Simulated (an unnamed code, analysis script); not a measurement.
# EuGe3Rh: anisotropy, cost against accuracy

Aim: the energy of EuGe3Rh against the direction of its moments, and how it hangs on mesh and method.

Program: the unnamed code. Level of theory: PBE, PAW set soft_1. Results are calculated unless marked as measured.

## 1. Set-up

It takes space group I4mm (No. 107, tetragonal). The conventional cell has a = 4.410 Å, b = 4.410 Å, c = 10.070 Å, α = 90.00°, β = 90.00°, γ = 90.00°. Nearest to Eu lie 12 Ge at 3.23 to 3.41 Å and 5 Rh at 3.48 to 3.49 Å. Ge has 2 Rh at 2.44 Å and 6 Ge at 2.72 to 3.12 Å and 4 Eu at 3.29 to 3.41 Å nearest. Ge has 1 Rh at 2.39 Å and 4 Ge at 2.72 Å and 4 Eu at 3.23 Å nearest. Nearest to Rh lie 5 Ge at 2.39 to 2.44 Å and 5 Eu at 3.48 to 3.49 Å. Farther neighbours are not listed.

The cell comes from the Materials Project, a database of computed structures, and the real compound, where it exists, may take another one.

## 2. Collinear start 1: ferro +

The order that a run ends on hangs on its start, so several orders are typed, some in doubled cells, and the lowest is carried on.

File input.yaml:

```yaml
crystal:
  lattice:
    - [-2.20491697, 2.20491697, 5.03500191]
    - [2.20491697, -2.20491697, 5.03500191]
    - [2.20491697, 2.20491697, -5.03500191]
  atoms:
    - { symbol: Eu, position: [0.00195683, 0.00195683, 0.0], spin: 7.0 }
    - { symbol: Ge, position: [0.24426867, 0.74426867, 0.5] }
    - { symbol: Ge, position: [0.74426867, 0.24426867, 0.5] }
    - { symbol: Ge, position: [0.58653914, 0.58653914, 0.0] }
    - { symbol: Rh, position: [0.3487667, 0.3487667, 0.0] }
magnetization:
  spin_polarized: true
kpoints:
  mp_grid: { grid: [10, 10, 10] }
hamiltonian:
  xc: pbe
  pseudopotentials: { kind: paw, paw: { folder: soft_1 } }
scf:
  occupations: { method: fermi_dirac, width: 0.05 }
  max_iter: 120
  convergence: { dr2_threshold: 1.0e-08 }
  lower_state_search: "off"
```

Started as:

```sh
$ dft run input.yaml --threads 16 --pin off --max-ram 102400MiB --backend cuda --events-out ev --progress --plain --runs-dir out
```

Numbers of over 12 decimals in the logs are rounded to 6 here.

What it wrote:

```text
Engine: dft, aarch64-unknown-linux-gnu
Pseudopotentials: kind: paw
Pseudopotential: Eu, paw, valence charge 17, recommended cutoff 420 eV (normal), soft_1/Eu.paw
Pseudopotential: Ge, paw, valence charge 14, recommended cutoff 420 eV (normal), soft_1/Ge.paw
Pseudopotential: Rh, paw, valence charge 17, recommended cutoff 420 eV (normal), soft_1/Rh.paw
Functional definition: PBE
  parameter kappa = 0.804
  parameter beta = 0.066725
  exchange = pbe_x(kappa = kappa, mu = beta*pi^2/3)
  correlation = pbe_c(beta = beta)
device memory: the entry about to start is reckoned to put 16.0 GiB on a device that reports 182.5 GiB free
GPU FFT provider: cuFFT
GPU libraries: cuBLAS 13.8.1, cuFFT 12.4.0, cuSOLVER 12.3.2
GPU matrix products: emulated (plane waves: as basis.precision tells), large ones in fixed point in workspaces of 1.00 GiB
Crystal: 5 atoms, lattice volume = 97.914 Å³
Basis set: ecut = 420 eV, 1929 PW (Γ)
Bands: 50, of which v1, the nominal top of the filled ones, is band 38 counted from 1 (37 counted from 0)
Symmetry: 8 space group operations
Space group: I4mm (ITA 107), of the structure as read, at distance tolerance 4.6e-5 Å
Magnetic group: BNS 107.227 (UNI 887), of the structure as read, at distance tolerance 4.6e-5 Å
k-points: 102 of 1000 (time reversal used)
Non-local potential: Eu, projectors of the file, l = 0: 3, l = 1: 2, l = 2: 2, l = 3: 3
Non-local potential: Ge, projectors of the file, l = 0: 2, l = 1: 2, l = 2: 3, l = 3: 1
Non-local potential: Rh, projectors of the file, l = 0: 3, l = 1: 2, l = 2: 2, l = 3: 1
PAW form: soft (Blöchl's): semilocal exchange-correlation on the pseudo side does not see the compensation charge
PAW one-centre angular grid: Eu, 590 points (default); XC on 64 Gauss nodes
PAW one-centre angular grid: Ge, 590 points (default); XC on 64 Gauss nodes
PAW one-centre angular grid: Rh, 590 points (default); XC on 64 Gauss nodes
Initial density: superposition of atomic densities (chi_scale 0.1, normalization cell)
Starting moments: Σ|m| = 7 μB on 1 of 5 sites
Initial wavefunctions: pseudopotential atomic-orbital guess
GPU buffer pool allocated for 64000 grid points (all kernels)
GPU transforms: local potential and band sums: pruned to the plane-wave sphere, on 40×40×40
Functional: x = pbe(κ = 0.804, μ = 0.219515), c = pbe(β = 0.066725)
SCF iter   1: F=—  HF=-28056.160571 eV  |F-HF|=—  |Δ(HF+E_count)|=         —  Δρ=1.82e-1 (↑1.82e-1 ↓1.37e-1)  dr2=4.83e0  dr2_m=2.22e1  M=7.157 μB ∫|m|=7.449 μB  β_m=1.00  ethr=3.10e-3  ⟨swp⟩=6.2  Hψ=34935  notcnv=0
preconditioner: auto → Kerker (q_TF=auto, 2.615 Å⁻¹)  [metal: Δε(μ)=0.003 eV  Ē_g=17.025 eV  σ=0.050 eV  W_gap=0.01  n_scr=32 (ndim 8)  ℏωp=30.5 eV  f_vac=0.000  D(μ)=1.84/eV (n_scr^D=10)]
spin=Collinear: Kerker preconditioning applied to the charge; magnetization (m = ρ↑ − ρ↓) channel mixes plain (no charge-response kernel on spin).
SCF iter   2: F=—  HF=-28050.141069 eV  |F-HF|=—  |Δ(HF+E_count)|=    6.02e0  Δρ=1.74e-2 (↑1.40e-2 ↓1.74e-2)  dr2=8.41e-1  dr2_m=2.83e-2  M=6.607 μB ∫|m|=6.860 μB  β_m=0.30  ethr=3.10e-3  ⟨swp⟩=3.0  Hψ=25430  notcnv=0  defer=608
SCF iter   3: F=—  HF=-28053.969611 eV  |F-HF|=—  |Δ(HF+E_count)|=    3.83e0  Δρ=3.55e-2 (↑3.55e-2 ↓1.14e-2)  dr2=1.14e0  dr2_m=3.46e-1  M=6.956 μB ∫|m|=7.193 μB  β_m=1.00  ethr=1.11e-3  ⟨swp⟩=2.9  Hψ=20231  notcnv=0  defer=608
SCF iter   4: F=—  HF=-28055.825371 eV  |F-HF|=—  |Δ(HF+E_count)|=    1.86e0  Δρ=7.02e-3 (↑6.83e-3 ↓7.02e-3)  dr2=1.92e-1  dr2_m=9.69e-3  M=6.737 μB ∫|m|=6.929 μB  β_m=0.30  ethr=1.11e-3  ⟨swp⟩=3.2  Hψ=24760  notcnv=0  defer=711
SCF iter   5: F=—  HF=-28056.956240 eV  |F-HF|=—  |Δ(HF+E_count)|=    1.13e0  Δρ=3.86e-2 (↑3.86e-2 ↓3.70e-3)  dr2=1.62e0  dr2_m=3.51e-1  M=6.395 μB ∫|m|=6.588 μB  β_m=0.30  ethr=2.53e-4  ⟨swp⟩=3.8  Hψ=26669  notcnv=0  defer=738
SCF iter   6: F=—  HF=-28057.458336 eV  |F-HF|=—  |Δ(HF+E_count)|=   5.02e-1  Δρ=4.90e-3 (↑4.90e-3 ↓3.22e-3)  dr2=1.08e-2  dr2_m=1.21e-2  M=6.756 μB ∫|m|=6.944 μB  β_m=1.00  ethr=2.53e-4  ⟨swp⟩=3.7  Hψ=20119  notcnv=0  defer=635
SCF iter   7: F=—  HF=-28057.736904 eV  |F-HF|=—  |Δ(HF+E_count)|=   2.79e-1  Δρ=1.15e-3 (↑1.01e-3 ↓1.15e-3)  dr2=3.11e-3  dr2_m=4.78e-4  M=6.739 μB ∫|m|=6.922 μB  β_m=0.30  ethr=1.43e-5  ⟨swp⟩=2.8  Hψ=19268  notcnv=0  defer=608
SCF iter   8: F=—  HF=-28057.917408 eV  |F-HF|=—  |Δ(HF+E_count)|=   1.81e-1  Δρ=3.69e-3 (↑3.69e-3 ↓9.17e-4)  dr2=1.05e-2  dr2_m=4.54e-3  M=6.715 μB ∫|m|=6.895 μB  β_m=0.30  ethr=4.10e-6  ⟨swp⟩=2.9  Hψ=21862  notcnv=0  defer=590
Mixer restart at iter 8: flushing history
spin-set hold released at iteration 8 (site moments contracting): the magnetisation degrees of freedom join the quasi-Newton model from the next iteration; the mixer history was flushed
SCF iter   9: F=—  HF=-28057.997515 eV  |F-HF|=—  |Δ(HF+E_count)|=   8.01e-2  Δρ=5.47e-3 (↑5.47e-3 ↓1.03e-3)  dr2=3.97e-2  dr2_m=4.91e-3  M=6.788 μB ∫|m|=6.975 μB  β_m=0.65  ethr=4.10e-6  ⟨swp⟩=2.7  Hψ=18738  notcnv=0  defer=590
SCF iter  10: F=—  HF=-28058.086707 eV  |F-HF|=—  |Δ(HF+E_count)|=   8.92e-2  Δρ=2.18e-2 (↑2.18e-2 ↓1.95e-3)  dr2=4.94e-1  dr2_m=1.14e-1  M=6.563 μB ∫|m|=6.730 μB  β_m=0.28  ethr=4.10e-6  ⟨swp⟩=3.7  Hψ=23934  notcnv=0  defer=642  recentre
SCF iter  11: F=—  HF=-28058.055740 eV  |F-HF|=—  |Δ(HF+E_count)|=   3.10e-2  Δρ=7.54e-4 (↑7.54e-4 ↓6.24e-4)  dr2=8.97e-5  dr2_m=4.06e-4  M=6.741 μB ∫|m|=6.922 μB  β_m=0.45  ethr=4.10e-6  ⟨swp⟩=3.7  Hψ=20904  notcnv=0  defer=694
SCF iter  12: F=—  HF=-28058.072799 eV  |F-HF|=—  |Δ(HF+E_count)|=   1.71e-2  Δρ=5.40e-4 (↑5.40e-4 ↓2.56e-4)  dr2=9.40e-5  dr2_m=1.39e-4  M=6.742 μB ∫|m|=6.923 μB  β_m=0.72  ethr=1.18e-7  ⟨swp⟩=3.1  Hψ=23233  notcnv=0  defer=642
SCF iter  13: F=—  HF=-28058.072811 eV  |F-HF|=—  |Δ(HF+E_count)|=   1.16e-5  Δρ=4.81e-4 (↑4.81e-4 ↓6.20e-5)  dr2=1.97e-4  dr2_m=6.30e-5  M=6.741 μB ∫|m|=6.922 μB  β_m=0.86  ethr=1.18e-7  ⟨swp⟩=2.0  Hψ=16325  notcnv=0  defer=642
SCF iter  14: F=—  HF=-28058.072910 eV  |F-HF|=—  |Δ(HF+E_count)|=   9.97e-5  Δρ=3.47e-4 (↑3.47e-4 ↓4.29e-5)  dr2=1.45e-4  dr2_m=2.61e-5  M=6.742 μB ∫|m|=6.923 μB  β_m=0.93  ethr=1.18e-7  ⟨swp⟩=1.0  Hψ=9558  notcnv=0  defer=642
SCF iter  15: F=—  HF=-28058.072805 eV  |F-HF|=—  |Δ(HF+E_count)|=   1.05e-4  Δρ=1.93e-4 (↑1.93e-4 ↓1.47e-5)  dr2=4.21e-5  dr2_m=8.13e-6  M=6.743 μB ∫|m|=6.924 μB  β_m=0.69  ethr=1.18e-7  ⟨swp⟩=1.0  Hψ=9558  notcnv=0  defer=642
SCF iter  16: F=—  HF=-28058.072804 eV  |F-HF|=—  |Δ(HF+E_count)|=   1.51e-6  Δρ=1.68e-5 (↑1.68e-5 ↓5.44e-6)  dr2=6.28e-7  dr2_m=5.60e-8  M=6.744 μB ∫|m|=6.926 μB  β_m=0.73  ethr=5.54e-8  ⟨swp⟩=1.0  Hψ=9559  notcnv=0  defer=642
SCF iter  17: F=—  HF=-28058.072950 eV  |F-HF|=—  |Δ(HF+E_count)|=   1.46e-4  Δρ=1.41e-5 (↑1.41e-5 ↓2.75e-6)  dr2=2.31e-7  dr2_m=4.24e-8  M=6.745 μB ∫|m|=6.926 μB  β_m=0.87  ethr=8.26e-10  ⟨swp⟩=1.9  Hψ=11225  notcnv=0  defer=642
SCF iter  18: F=—  HF=-28058.072950 eV  |F-HF|=—  |Δ(HF+E_count)|=   7.12e-9  Δρ=3.96e-6 (↑3.96e-6 ↓1.67e-6)  dr2=2.76e-8  dr2_m=2.88e-9  M=6.745 μB ∫|m|=6.926 μB  β_m=0.79  ethr=3.04e-10  ⟨swp⟩=2.1  Hψ=15343  notcnv=0  defer=642
SCF iter  19: F=-28058.072950 eV  HF=-28058.072950 eV  |F-HF|=3.21e-9  |Δ(HF+E_count)|=   5.13e-9  Δρ=1.12e-6 (↑1.12e-6 ↓3.93e-7)  dr2=2.71e-9  dr2_m=2.41e-10  M=6.745 μB ∫|m|=6.926 μB  ethr=1.32e-11  ⟨swp⟩=9.2  Hψ=34950  notcnv=0
SCF 1 converged in 19 iterations: F = -28058.072950 eV  dr2 = 2.71e-9
  greatest PAW one-centre occupation: 1.000 electrons in one spin orbital (limit 2), on the Rh atom at site 4 (counted from 0), in its partial waves of l = 0
SCF converged after 19 iterations
Magnetization: 6.7446 μB (41.3723 up, 34.6277 down)
Absolute magnetization: 6.9228 μB (∫|ρ↑−ρ↓|, with the PAW one-centre terms)
Spin contamination: 0.1190 ħ² per cell (⟨S²⟩ above its minimum at these occupations)
Per-site moments (μB) at R_I (Å): [(6.678792, 1.333389), (-0.012161, 1.007800), (-0.012161, 1.007800), (-0.00961257, 0.987677), (-0.025308, 0.987677)]
Free energy (F): -28058.072950 eV
Harris-Foulkes:  -28058.072950 eV  (|F-HF|=3.21e-9)
Internal energy: -28058.047916 eV  (E = F + TS)
E sigma→0 (E₀):  -28058.060433 eV
Entropy (-TS):   -0.025034 eV (-5.007 meV/atom)
Fermi energy:    13.369499 eV
--- Per-component energies (eV) ---
  E_band       = -443.348443
  E_kinetic    = 1116.490204
  E_local      = -9782.787011  (includes V_loc(G=0)·N_el)
  E_nonlocal   = 1612.751440
  E_hartree    = 4366.690185
  E_xc         = -568.623809
  E_vxc        = -626.544238  (∫ρ·V_xc dr)
  E_paw        = -16100.286444  (= ΣΔE_a)
  E_vpaw       = -1496.637423  (= ΣTr[D̂ρ^β])
  E_aug_tail   = 0.000194  (compensation charges beyond the density's cutoff)
  E_ewald      = -8702.282675
  E_smearing   = -0.025034  (= −TS)
  E_closure    = -0.000000  (closes the sum)
  Σ components = -28058.072950   (vs F -28058.072950, Δ=0.00e0)
```

The job ended after 2.4 s (1 × NVIDIA GB200 with 16 threads of Arm Neoverse V2, shared host; peak memory 1.1 GiB).

Reading the cycles: dr2 is the Hartree energy of the density residual (eV), the measure of convergence; HF is the Harris–Foulkes estimate of the energy, which meets the free energy F at convergence.

It ends ferromagnetic, with 6.68 μB on the largest site.

## 3. Collinear start 2: antiferro q=(0,1/2,0) +-

The density is converged from the given moments; the state reached depends on that start.

input.yaml, the sections that differ from step 2:

```yaml
crystal:
  lattice:
    - [-2.20491697, 2.20491697, 5.03500191]
    - [4.40983394, -4.40983394, 10.07000382]
    - [2.20491697, 2.20491697, -5.03500191]
  atoms:
    - { symbol: Eu, position: [0.00195683, 0.000978415, 0.0], spin: 7.0 }
    - { symbol: Eu, position: [0.00195683, 0.500978415, 0.0], spin: -7.0 }
    - { symbol: Ge, position: [0.24426867, 0.372134335, 0.5] }
    - { symbol: Ge, position: [0.24426867, 0.872134335, 0.5] }
    - { symbol: Ge, position: [0.74426867, 0.122134335, 0.5] }
    - { symbol: Ge, position: [0.74426867, 0.622134335, 0.5] }
    - { symbol: Ge, position: [0.58653914, 0.29326957, 0.0] }
    - { symbol: Ge, position: [0.58653914, 0.79326957, 0.0] }
    - { symbol: Rh, position: [0.3487667, 0.17438335, 0.0] }
    - { symbol: Rh, position: [0.3487667, 0.67438335, 0.0] }
kpoints:
  mp_grid: { grid: [10, 5, 10] }
# magnetization, hamiltonian, scf: as in step 2
```

What it wrote:

```text
[...]
GPU FFT provider: cuFFT
GPU libraries: cuBLAS 13.8.1, cuFFT 12.4.0, cuSOLVER 12.3.2
[...]
Crystal: 10 atoms, lattice volume = 195.828 Å³
Basis set: ecut = 420 eV, 3837 PW (Γ)
Bands: 100, of which v1, the nominal top of the filled ones, is band 76 counted from 1 (75 counted from 0)
Symmetry: 2 space group operations
[...]
Free energy (F): -56116.156504 eV
[...]
Internal energy: -56116.106986 eV  (E = F + TS)
E sigma→0 (E₀):  -56116.131745 eV
Entropy (-TS):   -0.049519 eV (-4.952 meV/atom)
Fermi energy:    13.380263 eV
[...]
[key lines of the parts left out:]
SCF converged after 24 iterations
Magnetization: -0.0000 μB (76.0000 up, 76.0000 down)
```

Run time: 12 s. Hardware: 1 × NVIDIA GB200 with 16 threads; peak memory 1.3 GiB; 78 s of CPU time.

It ends antiferromagnetic, with 6.69 μB on the largest site.

## 4. Collinear start 3: antiferro q=(0,0,1/2) +-

A self-consistent run from these starting moments shows which magnetic state they lead to.

This run holds the same structure in another cell (b 11.845 → 5.922 Å, c 5.922 → 11.845 Å).

input.yaml, the sections that differ from step 3:

```yaml
crystal:
  lattice:
    - [-2.20491697, 2.20491697, 5.03500191]
    - [2.20491697, -2.20491697, 5.03500191]
    - [4.40983394, 4.40983394, -10.07000382]
  atoms:
    - { symbol: Eu, position: [0.00195683, 0.00195683, 0.0], spin: 7.0 }
    - { symbol: Eu, position: [0.00195683, 0.00195683, 0.5], spin: -7.0 }
    - { symbol: Ge, position: [0.24426867, 0.74426867, 0.25] }
    - { symbol: Ge, position: [0.24426867, 0.74426867, 0.75] }
    - { symbol: Ge, position: [0.74426867, 0.24426867, 0.25] }
    - { symbol: Ge, position: [0.74426867, 0.24426867, 0.75] }
    - { symbol: Ge, position: [0.58653914, 0.58653914, 0.0] }
    - { symbol: Ge, position: [0.58653914, 0.58653914, 0.5] }
    - { symbol: Rh, position: [0.3487667, 0.3487667, 0.0] }
    - { symbol: Rh, position: [0.3487667, 0.3487667, 0.5] }
kpoints:
  mp_grid: { grid: [10, 10, 5] }
# magnetization, hamiltonian, scf: as in step 3
```

What it wrote:

```text
[...]
GPU FFT provider: cuFFT
GPU libraries: cuBLAS 13.8.1, cuFFT 12.4.0, cuSOLVER 12.3.2
[...]
Crystal: 10 atoms, lattice volume = 195.828 Å³
Basis set: ecut = 420 eV, 3827 PW (Γ)
Bands: 100, of which v1, the nominal top of the filled ones, is band 76 counted from 1 (75 counted from 0)
Symmetry: 4 space group operations
[...]
Free energy (F): -56116.153362 eV
[...]
Internal energy: -56116.103972 eV  (E = F + TS)
E sigma→0 (E₀):  -56116.128667 eV
Entropy (-TS):   -0.049390 eV (-4.939 meV/atom)
Fermi energy:    13.379435 eV
[...]
[key lines of the parts left out:]
SCF converged after 26 iterations
Magnetization: 0.0000 μB (76.0000 up, 76.0000 down)
```

Elapsed: 6.1 s, on 1 × NVIDIA GB200 with 16 threads; peak memory 1.2 GiB; 17 s of CPU time.

It ends antiferromagnetic, with 6.69 μB on the largest site.

## 5. Collinear start 4: antiferro q=(1/2,1/2,1/2) +-

This run holds the same structure in another cell (a 5.922 → 11.845 Å, b 5.922 → 10.070 Å, c 11.845 → 4.410 Å, α 136.3 → 90.0°, β 136.3 → 68.1°, γ 63.5 → 31.8°).

input.yaml, the sections that differ from step 4:

```yaml
crystal:
  lattice:
    - [-4.40983394, 4.40983394, 10.07000382]
    - [0.0, 0.0, 10.07000382]
    - [0.0, 4.40983394, 0.0]
  atoms:
    - { symbol: Eu, position: [0.0, 0.00195683, 0.0], spin: 7.0 }
    - { symbol: Eu, position: [0.5, 0.00195683, 0.0], spin: -7.0 }
    - { symbol: Ge, position: [0.5, 0.74426867, 0.5] }
    - { symbol: Ge, position: [0.0, 0.74426867, 0.5] }
    - { symbol: Ge, position: [0.0, 0.24426867, 0.5] }
    - { symbol: Ge, position: [0.5, 0.24426867, 0.5] }
    - { symbol: Ge, position: [0.0, 0.58653914, 0.0] }
    - { symbol: Ge, position: [0.5, 0.58653914, 0.0] }
    - { symbol: Rh, position: [0.0, 0.3487667, 0.0] }
    - { symbol: Rh, position: [0.5, 0.3487667, 0.0] }
kpoints:
  mp_grid: { grid: [5, 10, 10] }
# magnetization, hamiltonian, scf: as in step 4
```

What it wrote:

```text
[...]
Free energy (F): -56116.156605 eV
[...]
Internal energy: -56116.106342 eV  (E = F + TS)
E sigma→0 (E₀):  -56116.131473 eV
Entropy (-TS):   -0.050263 eV (-5.026 meV/atom)
Fermi energy:    13.367530 eV
[...]
[key lines of the parts left out:]
SCF converged after 23 iterations
Magnetization: 0.0000 μB (76.0000 up, 76.0000 down)
```

The job ended after 4.6 s (1 × NVIDIA GB200 with 16 threads; peak memory 1.2 GiB).

It ends antiferromagnetic, with 6.69 μB on the largest site.

## 6. Which start is lowest

```
                 typed order  atoms        final state  energy (meV/atom)  largest moment (μB)
                     ferro +      5      ferromagnetic               1.07                 6.68
    antiferro q=(0,1/2,0) +-     10  antiferromagnetic               0.01                 6.69
    antiferro q=(0,0,1/2) +-     10  antiferromagnetic               0.32                 6.69
antiferro q=(1/2,1/2,1/2) +-     10  antiferromagnetic               0.00                 6.69
```

The session goes on from the lowest state with moments found, typed antiferro q=(1/2,1/2,1/2) +-.

Spin moment in the atom's sphere by atom:

| atom | spin moment in the atom's sphere (μB) |
| --- | --- |
| Eu1 | 6.69 |
| Eu2 | -6.69 |
| Ge3 | -0.01 |
| Ge4 | 0.01 |
| Ge5 | -0.01 |
| Ge6 | 0.01 |
| Ge7 | 0.00 |
| Ge8 | 0.00 |
| Rh9 | -0.01 |
| Rh10 | 0.01 |

Tables count atoms from 1; parts of the log count from 0.

## 7. Mesh refined

Levels at the Fermi energy are partly filled, so moments and energy differences can hang on the k-mesh, and the state is solved again on a denser one.

input.yaml, the sections that differ from step 5:

```yaml
crystal:
  lattice:
    - [-4.40983394, 4.40983394, 10.07000382]
    - [0.0, 0.0, 10.07000382]
    - [0.0, 4.40983394, 0.0]
  atoms:
    - { symbol: Eu, position: [0.0, 0.00195683, 0.0], spin: 6.69 }
    - { symbol: Eu, position: [0.5, 0.00195683, 0.0], spin: -6.69 }
    - { symbol: Ge, position: [0.5, 0.74426867, 0.5] }
    - { symbol: Ge, position: [0.0, 0.74426867, 0.5] }
    - { symbol: Ge, position: [0.0, 0.24426867, 0.5] }
    - { symbol: Ge, position: [0.5, 0.24426867, 0.5] }
    - { symbol: Ge, position: [0.0, 0.58653914, 0.0] }
    - { symbol: Ge, position: [0.5, 0.58653914, 0.0] }
    - { symbol: Rh, position: [0.0, 0.3487667, 0.0] }
    - { symbol: Rh, position: [0.5, 0.3487667, 0.0] }
kpoints:
  mp_grid: { grid: [12, 12, 12] }
basis:
  ecutwfc: 420.0
checkpoint:
  read: start
  write: ck
  compress: false
  write_wavefunctions: false
  write_every: 100000
# magnetization, hamiltonian, scf: as in step 5
```

What it wrote:

```text
[...]
Free energy (F): -56116.154301 eV
[...]
Internal energy: -56116.102177 eV  (E = F + TS)
E sigma→0 (E₀):  -56116.128239 eV
Entropy (-TS):   -0.052124 eV (-5.212 meV/atom)
Fermi energy:    13.363361 eV
[...]
[key lines of the parts left out:]
SCF converged after 9 iterations
Magnetization: -0.0000 μB (76.0000 up, 76.0000 down)
```

It took 4.8 s on 1 × NVIDIA GB200 with 16 threads; peak memory 1.3 GiB.

Spin moment in the atom's sphere by atom:

```
atom  spin moment in the atom's sphere (μB)
 Eu1                                   6.69
 Eu2                                  -6.69
 Ge3                                  -0.01
 Ge4                                   0.01
 Ge5                                  -0.01
 Ge6                                   0.01
 Ge7                                   0.00
 Ge8                                   0.00
 Rh9                                  -0.01
Rh10                                   0.01
```

The run ends antiferromagnetic, with a net moment of 0 μB a cell.

The folder named start holds the saved collinear state.

(Continued in part 2 of 3.)

[Logs and program files are shortened in this print: banners, set-up blocks, solver, clock and traceback lines can be left out without a mark of their own.]

[Logs are printed without paths, hosts, clocks, repeated set-up lines and the standing remarks that a program may print on its own settings, such as how far it seeks lower states.]

[Hosts, paths, dates, database ids (printed as entryN), source tags and the programs' standing remarks are cut or masked in the printed files.]
